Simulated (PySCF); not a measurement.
Gas-phase reaction: 2 GaF + O3 ⇌ Ga2O + 2 FO

Energies from PySCF (xtb for GFN2), thermal terms from the rigid-rotor harmonic-oscillator model, ideal gas at 1 bar. † marks an energy on the PBE0/def2-TZVP geometry and frequencies; other levels use their own. CCSD(T) freezes the core. Open shells (unrestricted): FO (multiplicity 2, electronic degeneracy 4); the rest are closed-shell singlets. GFN2 has no spin-polarisation term. Spin-orbit splitting is ignored; it lowers the true energy and changes the entropy of FO. B3LYP is the form with VWN-RPA correlation. Ga: all electrons, no relativistic terms. CCSD(T) isn't extrapolated to the basis-set limit; its ΔH°(298 K) is 403.7 kJ in def2-SVP and 419.8 kJ in def2-TZVPP. The harmonic model lacks anharmonicity and excited electronic states, which grow with temperature; levels with a mode under 35 cm⁻¹ are left out. Strong static correlation: O3. Soft modes under 120 cm⁻¹ make the harmonic entropy rough for Ga2O. Warning, large T1 diagnostic: O3 (CCSD(T)/def2-SVP†).

| level | ΔE electronic, kJ | ΔH°(298 K), kJ | ΔS°(298 K), J/K | ΔG°(1800 K), kJ |
|---|---|---|---|---|
| B3LYP/def2-TZVP† | 406 | 404 | 28 | 340 |
| CCSD(T)/def2-SVP† | 407 | 404 | 28 | 340 |
| GFN2-xTB | 702 | 699 | 15 | 661 |
| PBE/def2-TZVP† | 455 | 452 | 28 | 389 |
| PBE0/def2-QZVP† | 409 | 406 | 28 | 343 |
| PBE0/def2-TZVP | 402 | 399 | 28 | 335 |
| r2SCAN/def2-TZVP† | 416 | 413 | 28 | 350 |
| ωB97X-V/def2-TZVP† | 394 | 391 | 28 | 327 |
ΔH° is lowest at ωB97X-V/def2-TZVP† and highest at GFN2-xTB. No reference value is set beside these.
